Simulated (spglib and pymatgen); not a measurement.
Consider the following.

```yaml
crystal:
  lattice:
    - [4.42811, 0.00000, 0.00000]
    - [0.00000, 4.42811, 0.00000]
    - [0.00000, 0.00000, 4.42811]
  atoms:
    - { symbol: Ba, position: [0.50000, 0.50000, 0.50000] }
    - { symbol: Bi, position: [0.00000, 0.00000, 0.00000] }
    - { symbol: O, position: [0.00000, 0.50000, 0.00000] }
    - { symbol: O, position: [0.50000, 0.00000, 0.00000] }
    - { symbol: O, position: [0.00000, 0.00000, 0.50000] }
```

**Question.** What is the symmetry of this crystal? Give space group, standard cell and sites.

**Answer.** Cubic, point group m-3m, Pearson symbol cP5, cubic perovskite structure; the primitive cell holds 5 atoms. Sites, in one of the equivalent choices of origin:

Space group Pm-3m (No. 221); a = 4.428 Å, b = 4.428 Å, c = 4.428 Å, α = 90.00°, β = 90.00°, γ = 90.00°

```json
[
 {"atom": "Ba", "site": "1b", "symmetry": "m-3m", "x": "0.5000", "y": "0.5000", "z": "0.5000"},
 {"atom": "Bi", "site": "1a", "symmetry": "m-3m", "x": "0.0000", "y": "0.0000", "z": "0.0000"},
 {"atom": "O", "site": "3d", "symmetry": "4/mm.m", "x": "0.0000", "y": "0.0000", "z": "0.5000"}
]
```

Structure: Materials Project mp-545783, relaxed with DFT. (spglib and pymatgen; tolerance 0.01 Å.)
